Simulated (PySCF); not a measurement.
Gas-phase reaction: 2 SiHCl₂ + Si₂H₆ → 4 SiH₂Cl

Computed with PySCF and rigid-rotor harmonic-oscillator thermochemistry at 1 bar. † marks an energy on the PBE0/def2-TZVP geometry and frequencies; other levels use their own. MP2 freezes the core. 6-31G* has spherical d functions here. Open shells (unrestricted): SiHCl₂ (multiplicity 2), SiH₂Cl (multiplicity 2); the rest are closed-shell singlets. B3LYP is the form with VWN-RPA correlation. SiHCl₂, SiH₂Cl: computed as isolated molecules; such fragments, hydroxides, amides, oligomers or adducts are transient or little studied in the gas. MP2 isn't extrapolated to the basis-set limit; its ΔH°(298 K) is 314.7 kJ in def2-SVP and 327.6 kJ in def2-TZVPP. The harmonic model lacks anharmonicity and excited electronic states, which grow with temperature; levels with a mode under 35 cm⁻¹ are left out. Internal rotation in Si₂H₆ is treated as a harmonic vibration of one conformer, which makes the entropy rough.

```tsv
level	ΔE electronic, kJ	ΔH°(298 K), kJ	ΔS°(298 K), J/K	ΔG°(1000 K), kJ
B3LYP/def2-TZVP†	318	308	181	132
HF/6-31G*	243	233	185	53
MP2/def2-SVP†	325	315	181	139
MP2/def2-TZVPP†	337	328	181	151
PBE0/def2-QZVP†	328	318	181	142
PBE0/def2-SVP†	334	324	181	148
PBE0/def2-TZVP	329	319	181	143
r2SCAN/def2-TZVP†	324	314	181	138
LDA/def2-TZVP†	378	369	181	192
ωB97X-V/def2-TZVP†	352	342	181	166
```
ΔH° is lowest at HF/6-31G* and highest at LDA/def2-TZVP†. No reference value is set beside these.
